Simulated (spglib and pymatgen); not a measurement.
## Ca(NiO2)2: a form to analyse

```yaml
crystal:
  lattice:
    - [8.88645, 0.00000, 0.00000]
    - [0.00000, 2.96804, 0.00000]
    - [0.00000, 0.00000, 10.33947]
  atoms:
    - { symbol: Ca, position: [0.74268, 0.25000, 0.83986] }
    - { symbol: Ca, position: [0.25732, 0.75000, 0.16014] }
    - { symbol: Ca, position: [0.75732, 0.75000, 0.33986] }
    - { symbol: Ca, position: [0.24268, 0.25000, 0.66014] }
    - { symbol: Ni, position: [0.91671, 0.75000, 0.60012] }
    - { symbol: Ni, position: [0.08329, 0.25000, 0.39988] }
    - { symbol: Ni, position: [0.58329, 0.25000, 0.10012] }
    - { symbol: Ni, position: [0.41671, 0.75000, 0.89988] }
    - { symbol: Ni, position: [0.06030, 0.25000, 0.88767] }
    - { symbol: Ni, position: [0.93970, 0.75000, 0.11233] }
    - { symbol: Ni, position: [0.43970, 0.75000, 0.38767] }
    - { symbol: Ni, position: [0.56030, 0.25000, 0.61233] }
    - { symbol: O, position: [0.42009, 0.75000, 0.57359] }
    - { symbol: O, position: [0.57991, 0.25000, 0.42641] }
    - { symbol: O, position: [0.07991, 0.25000, 0.07359] }
    - { symbol: O, position: [0.92009, 0.75000, 0.92641] }
    - { symbol: O, position: [0.52650, 0.75000, 0.21329] }
    - { symbol: O, position: [0.47350, 0.25000, 0.78671] }
    - { symbol: O, position: [0.97350, 0.25000, 0.71329] }
    - { symbol: O, position: [0.02650, 0.75000, 0.28671] }
    - { symbol: O, position: [0.11382, 0.75000, 0.52233] }
    - { symbol: O, position: [0.88618, 0.25000, 0.47767] }
    - { symbol: O, position: [0.38618, 0.25000, 0.02233] }
    - { symbol: O, position: [0.61382, 0.75000, 0.97767] }
    - { symbol: O, position: [0.29327, 0.25000, 0.34302] }
    - { symbol: O, position: [0.70673, 0.75000, 0.65698] }
    - { symbol: O, position: [0.20673, 0.75000, 0.84302] }
    - { symbol: O, position: [0.79327, 0.25000, 0.15698] }
```

Problem. Convert this structure to an XYZ file.

Solution. 
```xyz
28
Lattice="8.8864 0.0000 0.0000 0.0000 2.9680 0.0000 0.0000 0.0000 10.3395" Properties=species:S:1:pos:R:3 pbc="T T T"
Ca     6.5998     0.7420     8.6837
Ca     2.2867     2.2260     1.6558
Ca     6.7299     2.2260     3.5140
Ca     2.1566     0.7420     6.8255
Ni     8.1463     2.2260     6.2049
Ni     0.7402     0.7420     4.1345
Ni     5.1834     0.7420     1.0352
Ni     3.7031     2.2260     9.3043
Ni     0.5359     0.7420     9.1780
Ni     8.3506     2.2260     1.1614
Ni     3.9074     2.2260     4.0083
Ni     4.9791     0.7420     6.3312
O      3.7331     2.2260     5.9306
O      5.1533     0.7420     4.4089
O      0.7101     0.7420     0.7609
O      8.1763     2.2260     9.5786
O      4.6787     2.2260     2.2053
O      4.2077     0.7420     8.1342
O      8.6510     0.7420     7.3750
O      0.2355     2.2260     2.9644
O      1.0115     2.2260     5.4006
O      7.8750     0.7420     4.9389
O      3.4318     0.7420     0.2309
O      5.4547     2.2260    10.1086
O      2.6061     0.7420     3.5466
O      6.2803     2.2260     6.7928
O      1.8371     2.2260     8.7164
O      7.0494     0.7420     1.6231
```

Structure: Materials Project mp-1372361, relaxed with DFT. (spglib and pymatgen; tolerance 0.01 Å.)
